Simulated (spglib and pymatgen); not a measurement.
Total pair distribution g(r) of the ideal crystal, all pairs weighted alike, broadened by a Gaussian of σ = 0.08 Å:

| r (Å) | g(r) |
|---|---|
| 2.1 | 0.00 |
| 2.2 | 0.02 |
| 2.3 | 0.48 |
| 2.4 | 2.64 |
| 2.5 | 4.55 |
| 2.6 | 3.90 |
| 2.7 | 1.65 |
| 2.8 | 0.99 |
| 2.9 | 1.19 |
| 3.0 | 1.27 |
| 3.1 | 0.91 |
| 3.2 | 0.73 |
| 3.3 | 0.74 |
| 3.4 | 0.51 |
| 3.5 | 0.14 |
| 3.6 | 0.01 |
| 3.7 | 0.00 |
| 3.8 | 0.03 |
| 3.9 | 0.10 |
| 4.0 | 0.46 |
| 4.1 | 1.73 |
| 4.2 | 2.95 |
| 4.3 | 2.05 |
| 4.4 | 0.78 |
| 4.5 | 0.65 |
| 4.6 | 0.85 |
| 4.7 | 0.70 |
| 4.8 | 1.25 |
| 4.9 | 1.82 |
| 5.0 | 1.45 |
| 5.1 | 1.38 |
| 5.2 | 1.14 |
| 5.3 | 0.78 |
| 5.4 | 0.55 |
| 5.5 | 0.70 |
| 5.6 | 1.09 |
| 5.7 | 0.89 |
| 5.8 | 0.42 |
| 5.9 | 0.30 |
| 6.0 | 0.50 |

Q: To which candidate does the pair distribution belong?
(A) Ce3(GaRh)2, Pbcm (No. 57), a = 5.5810 Å, b = 8.1685 Å, c = 13.3704 Å, α = β = γ = 90.00°
(B) Ce2Ga2Fe15, R-3m, hexagonal axes (No. 166), a = b = 8.4654 Å, c = 12.6927 Å, α = β = 90.00°, γ = 120.00°
(C) Ce2(Ga3Rh)3, Cmcm (No. 63), a = 13.1105 Å, b = 7.6261 Å, c = 9.5070 Å, α = β = γ = 90.00°
(D) CeGa3Pd, Cmcm (No. 63), a = 6.3842 Å, b = 10.3188 Å, c = 5.8510 Å, α = β = γ = 90.00°

A: B, Ce2Ga2Fe15, R-3m, hexagonal axes (No. 166), a = b = 8.4654 Å, c = 12.6927 Å, α = β = 90.00°, γ = 120.00°

Other candidates: CeGa3Pd, DFT-relaxed, Materials Project mp-1078348; Ce2(Ga3Rh)3, DFT-relaxed, Materials Project mp-1213907; Ce3(GaRh)2, DFT-relaxed, Materials Project mp-1213977.

Structure: Materials Project mp-1182265, relaxed with DFT. By spglib and pymatgen, symprec 0.01 Å.
